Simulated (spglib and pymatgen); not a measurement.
```cif
data_Er4O16V4
_chemical_formula_sum 'Er4 V4 O16'
_space_group_name_H-M_alt 'I41/amd :1'
_space_group_IT_number 141
_space_group_name_Hall 'I 4bw 2bw -1bw'
_cell_length_a 7.06529
_cell_length_b 7.06529
_cell_length_c 6.25296
_cell_angle_alpha 90.000
_cell_angle_beta 90.000
_cell_angle_gamma 90.000
loop_
_atom_site_label
_atom_site_type_symbol
_atom_site_symmetry_multiplicity
_atom_site_Wyckoff_symbol
_atom_site_fract_x
_atom_site_fract_y
_atom_site_fract_z
_atom_site_occupancy
Er1 Er 4 b 0.00000 0.00000 0.50000 1
V1 V 4 a 0.00000 0.00000 0.00000 1
O1 O 16 h 0.18626 0.00000 0.17594 1
```

### Question
Decompose the zone-centre vibrations into irreducible representations and say which are IR or Raman active.

### Answer
Point group 4/mmm, 12 atoms in the primitive cell, 36 modes. Γ = 2A1g + A2g + 4B1g + B2g + 5Eg + A1u + 4A2u + B1u + 2B2u + 5Eu. Acoustic: A2u + Eu. IR active: 3A2u + 4Eu. Raman active: 2A1g + 4B1g + B2g + 5Eg. Silent: A2g + A1u + B1u + 2B2u. (Labels as in phonopy's character tables, standard setting.)

### Question
State what symmetry allows for the dielectric, piezoelectric and elastic tensors.

### Answer
* **Point group**: 4/mmm
* **Centre of inversion**: yes
* **Chiral (Sohncke) group**: no
* **Spontaneous polarisation**: forbidden
* **Dielectric tensor**: 2 independent; non-zero ε11, ε22, ε33
* **Piezoelectric tensor**: all zero
* **Elastic tensor**: 6 independent; non-zero C11, C12, C13, C22, C23, C33, C44, C55, C66

(Cartesian frame: a along x, b in the xy plane; Voigt indices.)

Coordinates from mp-18960 of the Materials Project (computed, not measured). Analysis: spglib and pymatgen, 0.01 Å.
